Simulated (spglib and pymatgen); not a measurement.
```yaml
crystal:
  lattice:
    - [6.19235, 0.00000, 0.00000]
    - [0.00000, 3.48990, 0.00000]
    - [0.00000, 0.00000, 7.37208]
  atoms:
    - { symbol: Ta, position: [0.46715, 0.75000, 0.33373] }
    - { symbol: Ta, position: [0.53285, 0.25000, 0.66627] }
    - { symbol: Ta, position: [0.96715, 0.75000, 0.16627] }
    - { symbol: Ta, position: [0.03285, 0.25000, 0.83373] }
    - { symbol: Mn, position: [0.14014, 0.25000, 0.43847] }
    - { symbol: Mn, position: [0.85986, 0.75000, 0.56153] }
    - { symbol: Mn, position: [0.64014, 0.25000, 0.06153] }
    - { symbol: Mn, position: [0.35986, 0.75000, 0.93847] }
    - { symbol: P, position: [0.73233, 0.75000, 0.86730] }
    - { symbol: P, position: [0.26767, 0.25000, 0.13270] }
    - { symbol: P, position: [0.23233, 0.75000, 0.63270] }
    - { symbol: P, position: [0.76767, 0.25000, 0.36730] }
```

**Question.** Write the same structure as an XYZ file.

**Answer.** 
```xyz
12
Lattice="6.1924 0.0000 0.0000 0.0000 3.4899 0.0000 0.0000 0.0000 7.3721" Properties=species:S:1:pos:R:3 pbc="T T T"
Ta     2.8928     2.6174     2.4603
Ta     3.2996     0.8725     4.9118
Ta     5.9889     2.6174     1.2258
Ta     0.2034     0.8725     6.1463
Mn     0.8678     0.8725     3.2324
Mn     5.3246     2.6174     4.1396
Mn     3.9640     0.8725     0.4536
Mn     2.2284     2.6174     6.9185
P      4.5348     2.6174     6.3938
P      1.6575     0.8725     0.9783
P      1.4387     2.6174     4.6643
P      4.7537     0.8725     2.7078
```

The structure is the DFT-relaxed one (GGA, GGA+U or r2SCAN) of Materials Project entry mp-21066. By spglib and pymatgen, symprec 0.01 Å.
